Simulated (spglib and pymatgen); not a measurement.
Space group Pnma (No. 62); a = 13.431 Å, b = 6.045 Å, c = 5.119 Å, α = 90.00°, β = 90.00°, γ = 90.00°

| atom | site | symmetry | x | y | z |
|---|---|---|---|---|---|
| Cd | 4c | .m. | 0.2280 | 0.2500 | 0.0980 |
| H | 8d | 1 | 0.1106 | 0.1211 | 0.5372 |
| Se | 4c | .m. | 0.0928 | 0.7500 | 0.0102 |
| O | 4c | .m. | 0.1351 | 0.7500 | 0.3209 |
| O | 8d | 1 | 0.3413 | 0.0321 | 0.3574 |
| O | 4c | .m. | 0.1023 | 0.2500 | 0.4207 |

Task: List all atoms of the conventional cell.

Result: 32 atoms, in fractional coordinates:

| atom | x | y | z |
|---|---|---|---|
| Cd | 0.2280 | 0.2500 | 0.0980 |
| Cd | 0.2720 | 0.7500 | 0.5980 |
| Cd | 0.7280 | 0.2500 | 0.4020 |
| Cd | 0.7720 | 0.7500 | 0.9020 |
| H | 0.1106 | 0.1211 | 0.5372 |
| H | 0.1106 | 0.3789 | 0.5372 |
| H | 0.3894 | 0.6211 | 0.0372 |
| H | 0.3894 | 0.8789 | 0.0372 |
| H | 0.6106 | 0.1211 | 0.9628 |
| H | 0.6106 | 0.3789 | 0.9628 |
| H | 0.8894 | 0.6211 | 0.4628 |
| H | 0.8894 | 0.8789 | 0.4628 |
| Se | 0.0928 | 0.7500 | 0.0102 |
| Se | 0.4072 | 0.2500 | 0.5102 |
| Se | 0.5928 | 0.7500 | 0.4898 |
| Se | 0.9072 | 0.2500 | 0.9898 |
| O | 0.1351 | 0.7500 | 0.3209 |
| O | 0.3649 | 0.2500 | 0.8209 |
| O | 0.6351 | 0.7500 | 0.1791 |
| O | 0.8649 | 0.2500 | 0.6791 |
| O | 0.1587 | 0.5321 | 0.8574 |
| O | 0.1587 | 0.9679 | 0.8574 |
| O | 0.3413 | 0.0321 | 0.3574 |
| O | 0.3413 | 0.4679 | 0.3574 |
| O | 0.6587 | 0.5321 | 0.6426 |
| O | 0.6587 | 0.9679 | 0.6426 |
| O | 0.8413 | 0.0321 | 0.1426 |
| O | 0.8413 | 0.4679 | 0.1426 |
| O | 0.1023 | 0.2500 | 0.4207 |
| O | 0.3977 | 0.7500 | 0.9207 |
| O | 0.6023 | 0.2500 | 0.0793 |
| O | 0.8977 | 0.7500 | 0.5793 |

The structure is the DFT-relaxed one (GGA, GGA+U or r2SCAN) of Materials Project entry mp-697264. (spglib and pymatgen; tolerance 0.01 Å.)
